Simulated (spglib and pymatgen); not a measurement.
An unreduced description of a crystal follows.

```
Pr7O12
1.0
   10.58555     6.11157    -3.27191
    0.00000     6.11157    -3.27191
    5.29277    -3.05579     6.54383
O Pr
12 7
Direct
  0.09177   0.95294   0.46912
  0.59016   0.96670   0.46728
  0.73097   0.02061   0.06464
  0.57013   0.86595   0.10470
  0.71094   0.91986   0.70206
  0.08412   0.84303   0.09232
  0.32833   0.94691   0.32647
  0.21698   0.04353   0.07702
  0.47622   0.91715   0.82543
  0.20933   0.93362   0.70022
  0.97277   0.93965   0.84287
  0.82488   0.96941   0.34391
  0.01166   0.41191   0.52265
  0.85146   0.51081   0.99200
  0.15055   0.44328   0.08467
  0.28944   0.47465   0.64669
  0.54231   0.49956   0.83180
  0.75879   0.38700   0.33754
  0.44964   0.37575   0.17734
```

Task: Find the space group, the conventional cell and the occupied Wyckoff positions.

Result: Trigonal, point group -3, Pearson symbol hR19; the primitive cell holds 19 atoms. Sites, in one of the equivalent choices of origin:

Space group R-3, hexagonal axes (No. 148); a = 10.5855 Å, b = 10.5855 Å, c = 9.8157 Å, α = 90.00°, β = 90.00°, γ = 120.00°

| atom | site | symmetry | x | y | z |
|---|---|---|---|---|---|
| Pr | 3a | -3. | 0.0000 | 0.0000 | 0.0000 |
| Pr | 18f | 1 | 0.2837 | 0.4072 | 0.0154 |
| O | 18f | 1 | 0.2197 | 0.1724 | 0.1060 |
| O | 18f | 1 | 0.0403 | 0.2215 | 0.3993 |

Coordinates from mp-22671 of the Materials Project (computed, not measured). By spglib and pymatgen, symprec 0.01 Å.
